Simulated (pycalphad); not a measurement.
An equivalent pycalphad script:

```python
from pycalphad import Database, equilibrium, calculate, variables as v
import numpy as np
db = Database('COST507.tdb')
comps = ['W', 'AL', 'VA']
phases = ['AL12W', 'AL2W', 'AL4W', 'AL5W', 'AL77W23', 'AL7W3', 'BCC_A2', 'FCC_A1', 'LIQUID']
eq = equilibrium(db, comps, phases, {v.X('AL'): 0.509, v.T: np.arange(3050, 499, -100), v.P: 101325, v.N: 1}, output=['HM', 'SM'])
```

Computed with pycalphad from the COST 507 light-alloy database (1999), at 1 atm. No gas phase is included, though pure Al would boil below 3050 K. The data set is of 1999 and partly superseded. Amounts are mole fractions of atoms. Diffusion is slow at the low end, where real alloys seldom reach equilibrium.

Results at three of the temperatures:

```
T = 2050.00 K, P = 101325 Pa, N = 1 mol of atoms
G = -131171 J/mol, H = 56798 J/mol, S = 91.69 J/(mol K)  (SER reference)
chemical potentials (J/mol): W -125498, Al -136643
phase             fraction       x(W)      x(Al)
LIQUID              0.6435     0.2567     0.7433
BCC_A2              0.3565     0.9140     0.0860
```

```
T = 950.00 K, P = 101325 Pa, N = 1 mol of atoms
G = -46857 J/mol, H = 10687 J/mol, S = 60.57 J/(mol K)  (SER reference)
chemical potentials (J/mol): W -42777, Al -50792
phase             fraction       x(W)      x(Al)
AL4W                0.6003     0.2000     0.8000
BCC_A2              0.3997     0.9281     0.0719
```

```
T = 550.00 K, P = 101325 Pa, N = 1 mol of atoms
G = -25539 J/mol, H = -806 J/mol, S = 44.97 J/(mol K)  (SER reference)
chemical potentials (J/mol): W -20158, Al -30729
phase             fraction       x(W)      x(Al)
AL4W                0.6229     0.2000     0.8000
BCC_A2              0.3771     0.9717     0.0283
```

Changes of the phase set, refined by bisection:

| T (K) | phases above | phases below |
|---|---|---|
| 1925.6 | bcc + liquid | AL2W + bcc |
| 1602.6 | AL2W + bcc | AL7W3 + bcc |
| 1580.0 | AL7W3 + bcc | AL77W23 + bcc |
| 1571.0 | AL77W23 + bcc | AL4W + bcc |

Database names, with the compositions (at.%) that they take in these runs: AL2W: Al 67 W 33; AL4W: Al 80 W 20. BCC_A2 is bcc.
